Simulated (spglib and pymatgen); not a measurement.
Cd$_{2}$H$_{2}$SO$_{6}$: a form to analyse

The cell below is in an arbitrary setting: basis, origin, orientation and order of atoms are not standard.

```yaml
crystal:
  lattice:
    - [5.78486, -3.86190, 0.00000]
    - [11.56972, 0.00000, 0.00000]
    - [-8.71045, -3.86190, 5.77197]
  atoms:
    - { symbol: Cd, position: [0.14371, 0.03912, 0.22418] }
    - { symbol: Cd, position: [0.25171, 0.73512, 0.72418] }
    - { symbol: Cd, position: [0.12643, 0.36324, 0.84946] }
    - { symbol: Cd, position: [0.01843, 0.66724, 0.34946] }
    - { symbol: H, position: [0.54412, 0.06353, 0.34781] }
    - { symbol: H, position: [0.66610, 0.11879, 0.22583] }
    - { symbol: H, position: [0.72602, 0.33883, 0.72583] }
    - { symbol: H, position: [0.60404, 0.28357, 0.84781] }
    - { symbol: O, position: [0.83232, 0.75887, 0.93009] }
    - { symbol: O, position: [0.60283, 0.54676, 0.83548] }
    - { symbol: O, position: [0.57762, 0.79181, 0.44113] }
    - { symbol: O, position: [0.38390, 0.13867, 0.94113] }
    - { symbol: O, position: [0.43782, 0.64349, 0.14355] }
    - { symbol: O, position: [0.56999, 0.31318, 0.33548] }
    - { symbol: O, position: [0.11886, 0.55297, 0.64355] }
    - { symbol: O, position: [0.66731, 0.85560, 0.23816] }
    - { symbol: O, position: [0.88624, 0.26369, 0.13251] }
    - { symbol: O, position: [0.15128, 0.84939, 0.43009] }
    - { symbol: O, position: [0.70015, 0.08918, 0.73816] }
    - { symbol: O, position: [0.69252, 0.61055, 0.63251] }
    - { symbol: S, position: [0.50961, 0.63891, 0.28682] }
    - { symbol: S, position: [0.76053, 0.76345, 0.78682] }
```

### Question
Reduce this cell to its standard setting and name the space group.

### Answer
Monoclinic, point group 2/m, Pearson symbol mS44; the primitive cell holds 22 atoms. Sites, in one of the equivalent choices of origin:

Space group C2/c (No. 15); a = 11.5697 Å, b = 7.7238 Å, c = 6.4711 Å, α = γ = 90.00°, β = 116.88°

```tsv
atom	site	symmetry	x	y	z
Cd	8f	1	0.2486	0.0980	0.1874
H	8f	1	0.0886	0.1400	0.6890
S	4e	2	0.0000	0.3123	0.2500
O	8f	1	0.1098	0.4234	0.4043
O	8f	1	0.0403	0.2047	0.1067
O	8f	1	0.3199	0.3668	0.2013
```

The structure is the DFT-relaxed one (GGA, GGA+U or r2SCAN) of Materials Project entry mp-634113. (spglib and pymatgen; tolerance 0.01 Å.)
